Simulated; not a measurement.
# Bands, cutoff and cost in G0W0 for BP (honeycomb monolayer)

Aim: see how the G0W0 gap of BP (honeycomb monolayer) on PBE moves with empty bands and screening cutoff, and what each rung costs.

Main program and level: unnamed code; G0W0 on PBE, plane waves, PAW; PAW set soft_1.

### Step 1. The starting structure

The cell holds 2 atoms: 1 B and 1 P. Cell: a = 3.206 Å, b = 3.206 Å, c = 23.200 Å, α = 90.0°, β = 90.0°, γ = 120.0°. Vacuum lies along c.

As a file:

```cif
data_structure
_symmetry_space_group_name_H-M 'P 1'
_symmetry_Int_Tables_number 1
_cell_length_a 3.2058
_cell_length_b 3.2058
_cell_length_c 23.2000
_cell_angle_alpha 90.000
_cell_angle_beta 90.000
_cell_angle_gamma 120.000
_cell_volume 206.49
loop_
_atom_site_label
_atom_site_type_symbol
_atom_site_fract_x
_atom_site_fract_y
_atom_site_fract_z
_atom_site_occupancy
B1 B 0.33333 0.66667 0.50000 1
P2 P 0.66667 0.33333 0.50000 1
```

The structure was relaxed with PBE-D3(BJ). The runs that relaxed it are not among those shown. The Coulomb interaction is cut off across the vacuum.

### Step 2. 123 empty bands, screening to 41 eV

G0W0 replaces the xc potential by the self-energy, built once from these orbitals. Only a window of levels is corrected, while the sums run over the empty bands that the input names. This step takes PAW set soft_1 files.

input.yaml

```yaml
crystal:
  lattice:
    - [3.205841838, 0.0, 0.0]
    - [-1.602920919, 2.7763404722, 0.0]
    - [0.0, 0.0, 23.2]
  atoms:
    - { symbol: B, position: [0.3333333333, 0.6666666667, 0.5] }
    - { symbol: P, position: [0.6666666667, 0.3333333333, 0.5] }
  periodic: [true, true, false]
kpoints:
  mp_grid: { grid: [6, 6, 1] }
hamiltonian:
  xc: pbe
  pseudopotentials: { kind: paw, paw: { folder: soft_1 } }
scf:
  occupations: { method: fixed }
gw:
  n_empty_bands: 123
  ecut_chi: 41
  qp_bands: [v2, c2]
  qp_kpoints: band_edges
  screening: { model: contour_deformation }
```

The run is started by

```sh
$ dft run input.yaml --threads 4 --pin off --max-ram 17510MiB --backend cpu --events-out ev --progress --plain --runs-dir out
```

Numbers of over 12 decimals in the logs are rounded to 6 here.

What it wrote:

```text
Engine: dft, x86_64-unknown-linux-gnu
Pseudopotentials: kind: paw
Pseudopotential: B, paw, valence charge 3, recommended cutoff 420 eV (normal), soft_1/B.paw
Pseudopotential: P, paw, valence charge 5, recommended cutoff 420 eV (normal), soft_1/P.paw
Functional definition: PBE
  parameter kappa = 0.804
  parameter beta = 0.066725
  exchange = pbe_x(kappa = kappa, mu = beta*pi^2/3)
  correlation = pbe_c(beta = beta)
Crystal: 2 atoms, lattice volume = 206.492 Å³
Basis set: ecut = 420 eV, 4085 PW (Γ)
Bands: 8, of which v1, the nominal top of the filled ones, is band 4 counted from 1 (3 counted from 0)
Symmetry: 12 space group operations
Space group: P-6m2 (ITA 187), of the structure as read, at distance tolerance 5.9e-5 Å
k-points: 7 of 36 (time reversal used)
Non-local potential: B, projectors of the file, l = 0: 2, l = 1: 2, l = 2: 1
Non-local potential: P, projectors of the file, l = 0: 2, l = 1: 2, l = 2: 1
PAW form: soft (Blöchl's): semilocal exchange-correlation on the pseudo side does not see the compensation charge
PAW one-centre angular grid: B, 110 points (default); XC on 64 Gauss nodes
PAW one-centre angular grid: P, 110 points (default); XC on 64 Gauss nodes
Initial density: superposition of atomic densities (neutral atoms: chi_scale 0, normalization atom)
Initial wavefunctions: pseudopotential atomic-orbital guess
Functional: x = pbe(κ = 0.804, μ = 0.219515), c = pbe(β = 0.066725)
SCF iter   1: F=—  HF=-912.486083 eV  |F-HF|=—  |Δ(HF+E_count)|=         —  Δρ=3.09e-2  dr2=2.37e0  ethr=3.10e-3  ⟨swp⟩=7.6  Hψ=518  notcnv=0  defer=13
preconditioner: auto → none  [insulator: Δε(μ)=0.018 eV  Ē_g=12.017 eV  n_scr=10 (ndim 8)  ℏωp=7.3 eV  f_vac=0.766  ε∞_Penn≈1.4]
SCF iter   2: F=—  HF=-911.737653 eV  |F-HF|=—  |Δ(HF+E_count)|=   7.48e-1  Δρ=1.18e-2  dr2=2.45e-1  ethr=3.10e-3  ⟨swp⟩=3.9  Hψ=197  notcnv=0  defer=13
SCF iter   3: F=—  HF=-911.678657 eV  |F-HF|=—  |Δ(HF+E_count)|=   5.90e-2  Δρ=4.67e-3  dr2=2.78e-2  ethr=3.06e-3  ⟨swp⟩=3.1  Hψ=141  notcnv=0  defer=12
SCF iter   4: F=—  HF=-911.673832 eV  |F-HF|=—  |Δ(HF+E_count)|=   4.82e-3  Δρ=1.10e-3  dr2=1.42e-3  ethr=3.48e-4  ⟨swp⟩=3.4  Hψ=113  notcnv=0  defer=13
SCF iter   5: F=—  HF=-911.673838 eV  |F-HF|=—  |Δ(HF+E_count)|=   6.38e-6  Δρ=7.75e-5  dr2=8.06e-6  ethr=1.77e-5  ⟨swp⟩=3.6  Hψ=109  notcnv=0  defer=14
SCF iter   6: F=—  HF=-911.673839 eV  |F-HF|=—  |Δ(HF+E_count)|=   1.24e-6  Δρ=2.43e-5  dr2=5.93e-7  ethr=1.01e-7  ⟨swp⟩=3.6  Hψ=114  notcnv=0  defer=13
SCF iter   7: F=-911.673840 eV  HF=-911.673840 eV  |F-HF|=1.17e-9  |Δ(HF+E_count)|=   3.35e-7  Δρ=1.98e-6  dr2=1.00e-8  ethr=1.25e-9  ⟨swp⟩=13.0  Hψ=514  notcnv=0
SCF 1 converged in 7 iterations: F = -911.673840 eV  dr2 = 1.00e-8
  greatest PAW one-centre occupation: 0.767 electrons in one spin orbital (limit 2), on the P atom at site 1 (counted from 0), in its partial waves of l = 0
NSCF: frozen V_eff on 7 k-points
G₀W₀ screening: q 1/7
[... further progress lines ...]
SCF converged after 7 iterations
Free energy (F): -911.673840 eV
Harris-Foulkes:  -911.673840 eV  (|F-HF|=1.17e-9)
Internal energy: -911.673840 eV  (E = F + TS)
E sigma→0 (E₀):  -911.673840 eV
Fermi energy:    -5.102035 eV
--- Per-component energies (eV) ---
  E_band       = -89.132076
  E_kinetic    = 117.751951
  E_local      = -3440.693213  (includes V_loc(G=0)·N_el)
  E_nonlocal   = 40.732247
  E_hartree    = 1650.995339
  E_xc         = -105.074700
  E_vxc        = -98.603830  (∫ρ·V_xc dr)
  E_paw        = -636.411475  (= ΣΔE_a)
  E_vpaw       = -10.307466  (= ΣTr[D̂ρ^β])
  E_aug_tail   = 0.000005  (compensation charges beyond the density's cutoff)
  E_ewald      = 1461.026005
  E_smearing   = -0.000000  (= −TS)
  E_closure    = 0.000000  (closes the sum)
  Σ components = -911.673840   (vs F -911.673840, Δ=0.00e0)
--- Band table (eV; the first three rows and the last of 7) ---
  k-point 0: bands = ["-18.8270", "-9.2780", "-6.7719", "-6.7719", "-1.3628 (-1.3630°)", "-0.4422", "-0.4422", "-0.2351"]
  k-point 1: bands = ["-18.4060", "-8.8202", "-8.5721", "-7.4510", "-1.1490 (-1.1490°)", "-0.7523 (-0.7525°)", "0.2927", "1.0168"]
  k-point 2: bands = ["-17.2094", "-11.5804", "-8.3984", "-7.5111", "-1.9284", "-1.5728", "0.7233", "1.8849"]
  k-point 6: bands = ["-15.3746", "-13.0416", "-11.4057", "-5.1020", "-4.2295", "1.2646", "2.1874", "3.3514"]
  ° read free of the cell's end (the report's vacuum.weakly_bound_levels)
--- G₀W₀: contour deformation, 6 samples at zero and on the imaginary axis and 2 off it, 36 q-points, 123 empty bands' worth ---
  eigenvalues of the whole cell's RPA ε∞ on this k-mesh (on a slab, of 1 + 4πα/V) = 1.1059, 7.5483, 7.5483; static W/v taken at q = 0 is 0.378811
  gw.qp_kpoints: band_edges: 5 of 7 stored k-points solved, in 1 pass; an edge of the gap read off the rows below is read off those points alone
    valence top: of the k-points left out ik 5 came nearest to being solved in a further pass, in band 4 (counted from 1, as in the quasiparticle table): it holds the edge there only if its correction is more favourable than any solved in that band by at least 1.188 eV; those differ by 0.167 eV
    conduction bottom: of the k-points left out ik 5 came nearest to being solved in a further pass, in band 5 (counted from 1, as in the quasiparticle table): it holds the edge there only if its correction is more favourable than any solved in that band by at least 0.718 eV; those differ by 0.629 eV
  `?` marks the rows in doubt; gw_qp.tsv's column doubts and the gw_qp event give each row's grounds
    ik  band        ε_KS         Σx   Σc(E_QP)       V_xc       Z   E_QP_lin       E_QP  E_QP is
     0     3     -6.7719   -17.7792     2.6604   -15.1571  0.6184    -6.7337    -6.7335  root
     0     4     -6.7719   -17.7792     2.6604   -15.1571  0.6184    -6.7337    -6.7335  root
     0     5     -1.3628    -1.6739    -2.5282    -4.2264  0.6983    -1.3386    -1.3386  root
     0     6     -0.4422    -7.7302    -4.7816   -13.2356  0.6097     0.4231     0.2816  root ?
     1     3     -8.5721   -18.1923     3.2852   -14.8831  0.5861    -8.5963    -8.5961  root ?
     1     4     -7.4510   -17.7598     2.8479   -14.9123  0.6099    -7.4507    -7.4507  root
     1     5     -1.1490    -6.7045    -4.2778   -11.6027  0.6249    -0.4429    -0.5285  root
     1     6     -0.7523    -2.4896    -2.7964    -5.4189  0.6850    -0.6171    -0.6194  root
     2     3     -8.3984   -17.9552     3.2109   -14.6998  0.5934    -8.4429    -8.4429  root ?
     2     4     -7.5111   -14.0224     2.4646   -11.4295  0.5550    -7.6423    -7.6394  root ?
     2     5     -1.9284    -7.7153    -4.3912   -12.7592  0.6244    -1.1776    -1.2757  root
     2     6     -1.5728    -6.7955    -4.4515   -11.7021  0.5531    -1.0870    -1.1177  root ?
     3     3     -8.7673   -18.0622     3.3603   -14.6404  0.5922    -8.8293    -8.8289  root ?
     3     4     -6.1685   -13.6955     1.5851   -12.0256  0.6044    -6.2543    -6.2534  root
     3     5     -3.6461    -7.1448    -3.3136   -10.8958  0.6238    -3.1749    -3.2088  root
     3     6     -2.2534    -7.7572    -4.3153   -12.7083  0.6253    -1.5261    -1.6176  root
     6     3    -11.4057   -17.5920     4.2670   -13.2489  0.5099   -11.4830   -11.4818  root ?
     6     4     -5.1020   -13.7058     0.9478   -12.7398  0.6206    -5.1201    -5.1201  root
     6     5     -4.2295    -7.4957    -3.0656   -11.0245  0.6219    -3.7272    -3.7664  root
     6     6      1.2646    -3.4221    -4.0722    -7.7822  0.7015     1.5645     1.5525  root
```

Elapsed: 8 s, on 4 threads of Intel Xeon Platinum 8259CL at 2.50GHz (Skylake/Cascade Lake), shared host; peak memory 0.83 GiB.

Numbers from this step:

| Item | Value |
| --- | --- |
| bands summed | 127 |
| plane waves in the screening matrix | 127 |
| q-points in the mesh | 36 |
| G0W0 gap on the mesh | 1.354 eV |
| k of the valence top | 0.3333, 0.3333, 0 |
| k of the conduction bottom | 0.3333, 0.3333, 0 |
| starting gap on the mesh | 0.8725 eV |
| Z at the valence top | 0.6206 |
| Z at the conduction bottom | 0.6219 |
| least direct G0W0 gap on the computed points | 1.354 eV |

The gap on the mesh goes from 0.87 eV to 1.35 eV, a correction of +0.48 eV. Between the two edge states, bare exchange in place of the xc potential would open the gap by 4.49 eV, and correlation takes back 4.01 eV.

### Step 3. 304 empty bands, screening to 75 eV

Bands and screening cutoff are moved together, since each hides the error of the other.

input.yaml: that of step 2 with these lines changed.

```diff
@@ -16,5 +16,6 @@
   occupations: { method: fixed }
+  convergence: { dr2_threshold: 1.0e-10 }
 gw:
-  n_empty_bands: 123
-  ecut_chi: 41
+  n_empty_bands: 304
+  ecut_chi: 75.0
   qp_bands: [v2, c2]
```

What it wrote:

```text
[...]
Crystal: 2 atoms, lattice volume = 206.492 Å³
Basis set: ecut = 420 eV, 4085 PW (Γ)
Bands: 8, of which v1, the nominal top of the filled ones, is band 4 counted from 1 (3 counted from 0)
[... 1 set-up line left out ...]
[...]
k-points: 7 of 36 (time reversal used)
[...]
SCF iter   1: F=—  HF=-912.486083 eV  |F-HF|=—  |Δ(HF+E_count)|=         —  Δρ=3.09e-2  dr2=2.37e0  ethr=3.10e-3  ⟨swp⟩=7.6  Hψ=518  notcnv=0  defer=13
[...]
SCF iter   9: F=-911.673840 eV  HF=-911.673840 eV  |F-HF|=9.78e-12  |Δ(HF+E_count)|=  1.39e-10  Δρ=1.07e-7  dr2=2.06e-11  ethr=1.25e-12  ⟨swp⟩=12.3  Hψ=481  notcnv=0
SCF 1 converged in 9 iterations: F = -911.673840 eV  dr2 = 2.06e-11
[...]
NSCF: frozen V_eff on 7 k-points
G₀W₀ screening: q 1/7
[... further progress lines ...]
SCF converged after 9 iterations
Free energy (F): -911.673840 eV
[...]
Internal energy: -911.673840 eV  (E = F + TS)
E sigma→0 (E₀):  -911.673840 eV
Fermi energy:    -5.101862 eV
[...]
--- Band table (eV; the first three rows and the last of 7) ---
[...]
° read free of the cell's end (the report's vacuum.weakly_bound_levels)
[...]
0     3     -6.7717   -17.7791     2.3517   -15.1572  0.6140    -7.0529    -7.0419  root
     0     4     -6.7717   -17.7791     2.3517   -15.1572  0.6140    -7.0529    -7.0419  root
     0     5     -1.3628    -1.6738    -2.5645    -4.2261  0.6974    -1.3750    -1.3750  root
     0     6     -0.4420    -7.7302    -4.9634   -13.2356  0.6056     0.1625     0.1000  root
     1     3     -8.5719   -18.1922     3.0265   -14.8831  0.5762    -8.8691    -8.8545  root ?
     1     4     -7.4507   -17.7598     2.5586   -14.9123  0.6060    -7.7531    -7.7396  root
     1     5     -1.1488    -6.7038    -4.4515   -11.6017  0.6205    -0.6657    -0.7024  root
     1     6     -0.7523    -2.4902    -2.8582    -5.4197  0.6836    -0.6803    -0.6809  root
     2     3     -8.3982   -17.9552     2.9420   -14.6998  0.5901    -8.7267    -8.7115  root ?
     2     4     -7.5109   -14.0224     2.3153   -11.4295  0.5494    -7.8041    -7.7885  root ?
     2     5     -1.9282    -7.7153    -4.5680   -12.7592  0.6196    -1.4105    -1.4524  root
     2     6     -1.5726    -6.7955    -4.6766   -11.7021  0.5416    -1.3355    -1.3426  root ?
     3     3     -8.7671   -18.0622     3.0974   -14.6404  0.5888    -9.1089    -9.0915  root ?
     3     4     -6.1684   -13.6955     1.3936   -12.0255  0.5968    -6.4571    -6.4447  root ?
     3     5     -3.6460    -7.1448    -3.5085   -10.8957  0.6192    -3.3952    -3.4036  root
     3     6     -2.2532    -7.7572    -4.4878   -12.7083  0.6174    -1.7548    -1.7900  root
     6     3    -11.4055   -17.5920     4.0915   -13.2488  0.5074   -11.6723   -11.6571  root ?
     6     4     -5.1019   -13.7057     0.7302   -12.7398  0.6147    -5.3453    -5.3376  root
     6     5     -4.2294    -7.4957    -3.2744   -11.0244  0.6171    -3.9658    -3.9750  root
     6     6      1.2648    -3.4221    -4.2172    -7.7821  0.6772     1.4091     1.4075  root
```

The job ended after 30 s (4 threads; peak memory 1.9 GiB; 1.9 min of CPU time).

This step gave:

```
bands summed                                 : 308
plane waves in the screening matrix          : 297
q-points in the mesh                         : 36
G0W0 gap on the mesh                         : 1.363 eV
k of the valence top                         : 0.3333, 0.3333, 0
k of the conduction bottom                   : 0.3333, 0.3333, 0
starting gap on the mesh                     : 0.8725 eV
Z at the valence top                         : 0.6147
Z at the conduction bottom                   : 0.6171
least direct G0W0 gap on the computed points : 1.363 eV
```

Against the run with 6×6×1 mesh, 123 empty bands, screening to 41 eV, PAW set soft_1 files, the gap moves by +0.009 eV.

### Step 4. Side by side

Times are wall times on 4 threads of Intel Xeon Platinum 8259CL at 2.50GHz (Skylake/Cascade Lake), shared host, good to a factor of about two.

| mesh | files | frequency | bands summed | cutoff (eV) | start (eV) | G0W0 (eV) | time | host memory (GiB) |
| --- | --- | --- | --- | --- | --- | --- | --- | --- |
| 6×6×1 | PAW set soft_1 | contour deformation | 127 | 41 | 0.873 | 1.354 | 8 s | 0.83 |
| 6×6×1 | PAW set soft_1 | contour deformation | 308 | 75 | 0.873 | 1.363 | 30 s | 1.9 |

How the two edges are built up, in eV (the quasiparticle level is the starting level plus Σx plus Σc less Vxc):

| run | edge | start | Σx | Σc | Vxc | Z | QP |
| --- | --- | --- | --- | --- | --- | --- | --- |
| 127 bands | valence top | -5.10 | -13.71 | 0.95 | -12.74 | 0.62 | -5.12 |
| 127 bands | conduction bottom | -4.23 | -7.50 | -3.07 | -11.02 | 0.62 | -3.77 |
| 308 bands | valence top | -5.10 | -13.71 | 0.73 | -12.74 | 0.61 | -5.34 |
| 308 bands | conduction bottom | -4.23 | -7.50 | -3.27 | -11.02 | 0.62 | -3.98 |

### Step 5. Results

| Quantity | Value |
| --- | --- |
| 127 bands, 41 eV | 1.354 eV |
| 308 bands, 75 eV | 1.363 eV |
| estimated limit in bands and cutoff | 1.37 eV |
| mesh and start | 6×6×1, PBE |

In words: A line in one over the bands through the two rungs gives 1.37 eV, +0.01 eV from the top rung; with two points alone it is an unchecked estimate. The rungs stand 0.02 eV (127 bands) and 0.01 eV (308 bands) from it. From 127 to 308 bands the gap moves by +0.01 eV while the time grows 3.7-fold. Σc changes by −0.22 eV at the valence top and −0.21 eV at the conduction bottom, so the levels themselves move more than the gap between them. The mesh in the plane is coarse for a sheet; gap and any exciton binding can still move on denser ones.

[Paths, hosts, dates, memory and timing lines, banners, echoed tables and standing remarks are left out of the program output.]

[Logs are printed without paths, hosts, clocks, repeated set-up lines and the standing remarks that a program may print on its own settings, such as how far it seeks lower states.]

[Runs of the session that timed out or met a known fault of the program may be left out.]

[Cells called generated may have been cut or substituted from an entry of the Crystallography Open Database or the Materials Project.]

[Hosts, paths, dates, database ids (printed as entryN), source tags and the programs' standing remarks are cut or masked in the printed files.]
